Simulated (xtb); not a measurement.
C2H10Ge2Si2, singlet, at a GFN2-xTB geometry, atoms displaced at random by about 0.02 Å a coordinate; GFN1-xTB (xtb).

Input for xtb:
```
$ xtb mol.xyz --gfn 1 --opt vtight --json

# file mol.xyz
16

C      4.87512712     1.86426707     0.41655499
C      3.81067717     1.35489068     0.65715213
Si     2.17164983     0.62752943     1.01430964
Si     1.37923366    -0.50245159    -0.86217958
Ge    -0.84841324    -1.12080863    -0.55210740
Ge    -2.42016190     0.41557810     0.27357456
H      5.91264161     2.25896657     0.20404996
H      2.34176184    -0.28428414     2.16698769
H      1.32889482     1.76218631     1.40186880
H      2.14976627    -1.68446318    -1.18038138
H      1.43246552     0.35150319    -2.07369067
H     -1.50879704    -1.77734938    -1.79189302
H     -0.95592033    -2.33603298     0.36852245
H     -3.83391868    -0.01189854     0.40892349
H     -2.50084910     1.67581449    -0.53277287
H     -2.05408897     0.94323361     1.63618954
```

What the program printed (banner, timings and long lists left out):

```
   ID    Z sym.   atoms
    1    6 C      1, 2
    2   14 Si     3, 4
    3   32 Ge     5, 6
    4    1 H      7-16

           -------------------------------------------------
          |                Calculation Setup                |
           -------------------------------------------------

           -------------------------------------------------
          |                 G F N 1 - x T B                 |
           -------------------------------------------------

          ...................................................
          :                      SETUP                      :
          :.................................................:
          :  # basis functions                  68          :
          :  # atomic orbitals                  64          :
          :  # shells                           36          :
          :  # electrons                        34          :
          :  # halogen bonds                     0          :
          :  max. iterations                   250          :
          :  Hamiltonian                  GFN1-xTB          :
          :  restarted?                      false          :
          :  GBSA solvation                  false          :
          :  PC potential                    false          :
          :  electronic temp.          300.0000000     K    :
          :  accuracy                    1.0000000          :
          :  -> integral cutoff          0.2500000E+02      :
          :  -> integral neglect         0.1000000E-07      :
          :  -> SCF convergence          0.1000000E-05 Eh   :
          :  -> wf. convergence          0.2000000E-04 e    :
          :  Broyden damping             0.4000000          :
          :  net charge                          0          :
          :  unpaired electrons                  0          :
          ...................................................

 iter      E             dE          RMSdq      gap      omega  full diag
   1    -16.5601209 -0.165601E+02  0.641E+00    4.12       0.0  T
   2    -16.6981280 -0.138007E+00  0.390E+00    2.69       1.0  T
   3    -16.6612503  0.368777E-01  0.240E+00    3.25       1.0  T
   4    -16.7893994 -0.128149E+00  0.713E-01    3.45       1.0  T
   5    -16.8007912 -0.113918E-01  0.426E-01    3.51       1.0  T
   6    -16.8105450 -0.975386E-02  0.857E-02    3.53       1.0  T
   7    -16.8106748 -0.129731E-03  0.505E-02    3.54       1.0  T
   8    -16.8106927 -0.179338E-04  0.194E-02    3.54       1.3  T
   9    -16.8106978 -0.508052E-05  0.378E-03    3.54       6.6  T
  10    -16.8106981 -0.283370E-06  0.888E-04    3.54      28.1  T
  11    -16.8106981 -0.271517E-08  0.320E-04    3.54      78.1  T
  12    -16.8106981 -0.185426E-08  0.484E-05    3.54     516.1  T
  13    -16.8106981 -0.556604E-10  0.939E-06    3.54    2662.9  T

   *** convergence criteria satisfied after 13 iterations ***

         :::::::::::::::::::::::::::::::::::::::::::::::::::::
         ::                     SUMMARY                     ::
         :::::::::::::::::::::::::::::::::::::::::::::::::::::
         :: total energy             -16.587173568443 Eh    ::
         :: gradient norm              0.079715688962 Eh/a0 ::
         :: HOMO-LUMO gap              3.540375493073 eV    ::
         ::.................................................::
         :: SCC energy               -16.810698083286 Eh    ::
         :: -> electrostatic           0.035082589309 Eh    ::
         :: repulsion energy           0.230829047795 Eh    ::
         :: dispersion energy         -0.007304532951 Eh    ::
         :: halogen bond corr.         0.000000000000 Eh    ::
         :: add. restraining           0.000000000000 Eh    ::
         :: total charge              -0.000000000000 e     ::
         :::::::::::::::::::::::::::::::::::::::::::::::::::::

      -----------------------------------------------------------
     |                   =====================                   |
[...]
 * total energy  :   -16.5933104 Eh     change       -0.5614179E-06 Eh
 * total energy  :   -16.5933112 Eh     change       -0.7655334E-06 Eh
 * total energy  :   -16.5933122 Eh     change       -0.1005174E-05 Eh
 * total energy  :   -16.5933137 Eh     change       -0.1477122E-05 Eh
 * total energy  :   -16.5933153 Eh     change       -0.1582283E-05 Eh
 * total energy  :   -16.5933152 Eh     change        0.1002736E-06 Eh
 * total energy  :   -16.5933161 Eh     change       -0.9266752E-06 Eh
 * total energy  :   -16.5933119 Eh     change        0.4130968E-05 Eh
 * total energy  :   -16.5933166 Eh     change       -0.4637656E-05 Eh
 * total energy  :   -16.5933163 Eh     change        0.2971579E-06 Eh
 * total energy  :   -16.5933172 Eh     change       -0.9547937E-06 Eh
 * total energy  :   -16.5933173 Eh     change       -0.8734564E-07 Eh
   *** GEOMETRY OPTIMIZATION CONVERGED AFTER 128 ITERATIONS ***
         :: total energy             -16.593317328921 Eh    ::
[...]
        18                         -0.2940991              -8.0028 (LUMO)
        19                         -0.2879199              -7.8347
        20                         -0.2761890              -7.5155
        21                         -0.2678151              -7.2876
        22                         -0.2597483              -7.0681
        23                         -0.2544642              -6.9243
        24                         -0.2315758              -6.3015
        25                         -0.2307198              -6.2782
        26                         -0.2036917              -5.5427
        27                         -0.1960987              -5.3361
        28                         -0.1662739              -4.5245
       ...                                ...                  ...
        64                          1.6218171              44.1319
      -------------------------------------------------------------
                  HL-Gap            0.1285903 Eh            3.4991 eV
             Fermi-level           -0.3583942 Eh           -9.7524 eV

  Mulliken/CM5 charges         n(s)   n(p)   n(d)
     1C    -0.00106 -0.05053   1.121  2.880  0.000
     2C    -0.09795 -0.06282   1.163  2.935  0.000
     3Si    0.19853 -0.01340   1.310  1.936  0.555
     4Si    0.18923 -0.00039   1.395  1.994  0.422
     5Ge   -0.08363 -0.19225   1.446  2.307  0.331
     6Ge    0.03181 -0.16358   1.448  2.229  0.291
     7H     0.06591  0.11989   0.934  0.000  0.000
     8H    -0.05266  0.03401   1.053  0.000  0.000
     9H    -0.05210  0.03378   1.052  0.000  0.000
    10H    -0.04495  0.03923   1.045  0.000  0.000
    11H    -0.04726  0.03631   1.047  0.000  0.000
    12H    -0.01340  0.05132   1.013  0.000  0.000
    13H    -0.01845  0.04644   1.018  0.000  0.000
    14H    -0.01970  0.04579   1.020  0.000  0.000
    15H    -0.02749  0.03777   1.027  0.000  0.000
    16H    -0.02681  0.03843   1.027  0.000  0.000

Wiberg/Mayer (AO) data.
largest (>0.10) Wiberg bond orders for each atom

 ---------------------------------------------------------------------------
     #   Z sym  total        # sym  WBO       # sym  WBO       # sym  WBO
 ---------------------------------------------------------------------------
     1   6 C    3.971 --     2 C    2.777     7 H    0.977     3 Si   0.184
     2   6 C    3.929 --     1 C    2.777     3 Si   1.076
     3  14 Si   4.215 --     2 C    1.076     4 Si   0.968     8 H    0.897
                             9 H    0.886     1 C    0.184
     4  14 Si   3.974 --     3 Si   0.968     5 Ge   0.932    10 H    0.868
                            11 H    0.861
     5  32 Ge   4.145 --     6 Ge   1.047     4 Si   0.932    13 H    0.850
                            12 H    0.843
     6  32 Ge   3.985 --     5 Ge   1.047    14 H    0.878    15 H    0.876
                            16 H    0.875
     7   1 H    0.992 --     1 C    0.977
     8   1 H    0.989 --     3 Si   0.897
     9   1 H    0.991 --     3 Si   0.886
    10   1 H    0.990 --     4 Si   0.868
    11   1 H    0.992 --     4 Si   0.861
    12   1 H    0.994 --     5 Ge   0.843
    13   1 H    0.995 --     5 Ge   0.850
    14   1 H    0.981 --     6 Ge   0.878
    15   1 H    0.996 --     6 Ge   0.876
    16   1 H    0.996 --     6 Ge   0.875
 ---------------------------------------------------------------------------

Topologies differ in total number of bonds
Writing topology from bond orders to xtbtopo.mol

 dipole moment from electron density (au)
     X       Y       Z
   1.0215   0.2349  -0.0572  total (Debye):    2.668

optimized geometry written to: xtbopt.xyz

           -------------------------------------------------
          | TOTAL ENERGY              -16.593317328921 Eh   |
          | GRADIENT NORM               0.000289393418 Eh/α |
          | HOMO-LUMO GAP               3.499120173420 eV   |
           -------------------------------------------------

normal termination of xtb
```
